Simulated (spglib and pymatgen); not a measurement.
Nd₃ReO₇ in Cmcm

Space group Cmcm (No. 63); a = 10.982 Å, b = 7.522 Å, c = 7.645 Å, α = β = γ = 90.00°

| atom | site | symmetry | x | y | z |
|---|---|---|---|---|---|
| Nd | 8g | ..m | 0.2765 | 0.3013 | 0.2500 |
| Nd | 4b | 2/m.. | 0.0000 | 0.5000 | 0.0000 |
| Re | 4a | 2/m.. | 0.0000 | 0.0000 | 0.0000 |
| O | 8g | ..m | 0.3685 | 0.0243 | 0.2500 |
| O | 16h | 1 | 0.1259 | 0.1856 | 0.0372 |
| O | 4c | m2m | 0.0000 | 0.0783 | 0.7500 |

How many optical modes are there at Γ, of which symmetry, and which show in IR and Raman spectra?

Point group mmm, 22 atoms in the primitive cell, 66 modes. Γ = 8Ag + 8B1g + 5B2g + 6B3g + 7Au + 10B1u + 12B2u + 10B3u. Acoustic: B1u + B2u + B3u. IR active: 9B1u + 11B2u + 9B3u. Raman active: 8Ag + 8B1g + 5B2g + 6B3g. Silent: 7Au. (Labels as in phonopy's character tables, standard setting.)

State what symmetry allows for the dielectric, piezoelectric and elastic tensors.


```
Quantity                                                                                Value
------------------------  -------------------------------------------------------------------
Point group                                                                               mmm
Centre of inversion                                                                       yes
Chiral (Sohncke) group                                                                     no
Spontaneous polarisation                                                            forbidden
Dielectric tensor                                       3 independent; non-zero ε11, ε22, ε33
Piezoelectric tensor                                                                 all zero
Elastic tensor            9 independent; non-zero C11, C12, C13, C22, C23, C33, C44, C55, C66
```

(Cartesian frame: a along x, b in the xy plane; Voigt indices.)

Coordinates from mp-17451 of the Materials Project (computed, not measured). Worked out with spglib and pymatgen to 0.01 Å.
